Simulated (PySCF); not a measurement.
Gas-phase reaction: 2 AlH + 2 NH₃ + 3 F₂ ⇌ 2 AlF₃.NH₃ + H₂

Method: PySCF energies plus ideal-gas RRHO corrections (1 bar). † marks an energy on the PBE0/def2-TZVP geometry and frequencies; other levels use their own. CCSD(T) freezes the core. 6-31G* has spherical d functions here. All species are closed-shell singlets. B3LYP is the form with VWN-RPA correlation. Adducts (AlF₃.NH₃) have no counterpoise correction, and HF, PBE, BLYP, B3LYP and PBE0 lack dispersion. AlF₃.NH₃: computed as isolated molecules; such fragments, hydroxides, amides, oligomers or adducts are transient or little studied in the gas. CCSD(T) isn't extrapolated to the basis-set limit; its ΔH°(298 K) is -3156.2 kJ in def2-SVP and -3199.7 kJ in def2-TZVPP. The harmonic model lacks anharmonicity and excited electronic states, which grow with temperature; levels with a mode under 35 cm⁻¹ are left out. Soft modes under 120 cm⁻¹ make the harmonic entropy rough for AlF₃.NH₃.

ΔH° and ΔS° at 298 K: B3LYP/6-31G* -3088 kJ, -544 J/K; B3LYP/def2-TZVP† -3142 kJ, -534 J/K; CCSD(T)/def2-SVP† -3156 kJ, -534 J/K; HF/6-31G* -3269 kJ, -549 J/K; HF/def2-TZVP† -3312 kJ, -534 J/K; M06-2X/def2-TZVP† -3293 kJ, -534 J/K.

Task: With the heat capacities included, give log10 K (1 bar) at 500, 1000, 1400, 2000, 2500 K from B3LYP/6-31G*, B3LYP/def2-TZVP†, CCSD(T)/def2-SVP†, HF/6-31G*, HF/def2-TZVP†, M06-2X/def2-TZVP†.

Result: 
```csv
T (K),B3LYP/6-31G*,B3LYP/def2-TZVP†,CCSD(T)/def2-SVP†,HF/6-31G*,HF/def2-TZVP†,M06-2X/def2-TZVP†
500,294.3,300.4,302.0,312.9,318.2,316.2
1000,133.7,137.0,137.8,142.8,145.9,144.9
1400,88.1,90.6,91.1,94.5,97.0,96.2
2000,54.1,56.1,56.4,58.5,60.5,60.0
2500,38.4,40.1,40.4,41.9,43.6,43.2
```
